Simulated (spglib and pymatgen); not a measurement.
Simulated powder pattern, Cu Kα, λ = 1.54184 Å (kinematic, ideal powder, no thermal factors, no anomalous dispersion; the 14 strongest lines at most, above 1 %, up to 2θ = 90°):

```json
[
 {"2θ (°)": "18.27", "I/Imax (%)": "2.8"},
 {"2θ (°)": "32.43", "I/Imax (%)": "100"},
 {"2θ (°)": "37.03", "I/Imax (%)": "17"},
 {"2θ (°)": "37.72", "I/Imax (%)": "17"},
 {"2θ (°)": "38.10", "I/Imax (%)": "16"},
 {"2θ (°)": "53.89", "I/Imax (%)": "12"},
 {"2θ (°)": "54.18", "I/Imax (%)": "12"},
 {"2θ (°)": "54.69", "I/Imax (%)": "11"},
 {"2θ (°)": "63.85", "I/Imax (%)": "14"},
 {"2θ (°)": "64.78", "I/Imax (%)": "14"},
 {"2θ (°)": "65.29", "I/Imax (%)": "13"},
 {"2θ (°)": "67.90", "I/Imax (%)": "12"},
 {"2θ (°)": "88.70", "I/Imax (%)": "6.1"},
 {"2θ (°)": "89.16", "I/Imax (%)": "6.0"}
]
```

Problem. Pick the candidate that matches the pattern.
A) Tl2SnCl6, Fm-3m (No. 225), a = b = c = 10.0178 Å, α = β = γ = 90.00°
B) Tl4SnSe3, I4/mcm (No. 140), a = b = 8.5138 Å, c = 12.9027 Å, α = β = γ = 90.00°
C) Ce2(TlSn)3, Pmmm (No. 47), a = 4.7241 Å, b = 4.7694 Å, c = 9.7108 Å, α = β = γ = 90.00°
D) Tl2Sn2S3, C2/c (No. 15), a = 14.4157 Å, b = 8.1223 Å, c = 7.1121 Å, α = γ = 90.00°, β = 106.22°

Solution. C, Ce2(TlSn)3, Pmmm (No. 47), a = 4.7241 Å, b = 4.7694 Å, c = 9.7108 Å, α = β = γ = 90.00°

Other candidates: Tl2Sn2S3, DFT-relaxed, Materials Project mp-28011; Tl2SnCl6, DFT-relaxed, Materials Project mp-27832; Tl4SnSe3, DFT-relaxed, Materials Project mp-1105814.

Coordinates from mp-1226905 of the Materials Project (computed, not measured). By spglib and pymatgen, symprec 0.01 Å.
